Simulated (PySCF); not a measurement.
FH4InN2, SMILES [NH2][In]([NH2])[F]. Atoms are numbered in the order given.

```xyz
8

In     0.0254     0.0388     0.0000
F     -0.0275    -1.9292     0.0000
N     -0.1386     0.8269     1.8548
H      0.1831     0.2031     2.5915
H      0.2887     1.7390     1.9941
N     -0.1386     0.8269    -1.8548
H      0.2887     1.7390    -1.9941
H      0.1831     0.2031    -2.5915
```

Geometry optimised at PBE0-D3(BJ)/def2-SVP. The def2 effective core potentials stand for the cores of In; spin–orbit coupling is left out. One conformer was computed; it need not be the lowest.

Computed with IEF-PCM-M06-2X/def2-SVP run with PySCF 2.14.0.

The values are the electrostatic part of the solvation free energy, E(continuum) − E(gas) at the gas-phase geometry, in a cavity of scaled van der Waals radii (PySCF's table); cavitation and dispersion terms are not included. A continuum can't describe solvent molecules that bind to the metal. In vacuum the orbital gap is 8.07 eV. The dipole moment in vacuum is 4.05 D.

Q: Estimate the values in water (ε = 78.36), benzene (ε = 2.27), diethylether (ε = 4.24). (An estimate is asked for; the answer gives what the named calculation found.)

A: 
| solvent | ε | ΔG(elec) (kcal/mol) | dipole (D) | gap (eV) |
|---|---|---|---|---|
| water | 78.36 | -13.1 | 4.85 | 8.31 |
| benzene | 2.27 | -5.9 | 4.39 | 8.16 |
| diethylether | 4.24 | -8.9 | 4.58 | 8.22 |
